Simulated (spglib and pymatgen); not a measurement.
## MoF$_{3}$: one structure

A powder of MoF$_{3}$ is trigonal.

Simulated powder pattern, Cu Kα1, λ = 1.54056 Å (kinematic, ideal powder, no thermal factors, no anomalous dispersion; the 18 strongest lines at most, above 1 %, up to 2θ = 90°):

```tsv
2θ (°)	I/Imax (%)
23.42	100
31.81	38
34.86	16
39.67	12
42.43	15
47.91	15
51.89	32
54.65	8.0
56.03	16
60.60	13
62.50	12
66.47	5.4
67.96	4.7
77.31	6.2
78.47	6.8
82.41	4.5
85.48	6.9
89.06	4.4
```

Question: What lattice and cell parameters give these lines?

Answer: Centring R, a = b = 5.143 Å, c = 14.493 Å, α = β = 90.00°, γ = 120.00°. Lines: 23.42° (0 1 -1 2), 31.81° (1 0 -1 4), 34.86° (1 1 -2 0), 39.67° (1 1 -2 3), 42.43° (2 0 -2 2), 47.91° (0 2 -2 4), 51.89° (1 1 -2 6), 54.65° (0 1 -1 8), 56.03° (1 2 -3 2), 60.60° (2 1 -3 4), 62.50° (3 0 -3 0), 66.47° (2 0 -2 8), 67.96° (1 0 -1 10), 77.31° (1 2 -3 8), 78.47° (3 1 -4 2), 82.41° (1 3 -4 4), 85.48° (2 2 -4 6), 89.06° (2 1 -3 10). The structure behind the pattern has space group R-3c, hexagonal axes (No. 167); the lines alone need not fix it.

Structure: Materials Project mp-557539, relaxed with DFT. Worked out with spglib and pymatgen to 0.01 Å.
